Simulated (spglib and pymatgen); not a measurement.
Film: YPRu2C, Cmcm (No. 63), a = 3.7972 Å, b = 11.0738 Å, c = 7.0700 Å, α = β = γ = 90.00°.

Substrate: MgO, Fm-3m (No. 225), a = b = c = 4.1940 Å, α = β = γ = 90.00°; face (001).

Problem. How well do low-index faces of YPRu2C match MgO (001)? Give a small common cell within about 3 % in length and 1 % in angle.

Solution. One answer among several that fit: lattice matching after Zur and McGill, cells up to 250 Å², about 3 % in length and 1 % in angle, strain as put on the film; geometry alone, chemistry at the interface ignored.

```
film face  film meshes  substrate meshes  area (Å²)  side 1 (Å)  side 2 (Å)  angle (°)  strain 1 (%)  strain 2 (%)
---------  -----------  ----------------  ---------  ----------  ----------  ---------  ------------  ------------
(100)             none                 –          –           –           –          –             –             –
(010)             none                 –          –           –           –          –             –             –
(001)               11                26      228.7       13.26       18.04       72.9          -1.2          +0.4
(110)                3                14      123.1        5.93       20.76       90.0          +1.3          -2.1
```

MgO: Coordinates from mp-1265 of the Materials Project (computed, not measured).

The structure is the DFT-relaxed one (GGA, GGA+U or r2SCAN) of Materials Project entry mp-1205622. Worked out with spglib and pymatgen to 0.01 Å.
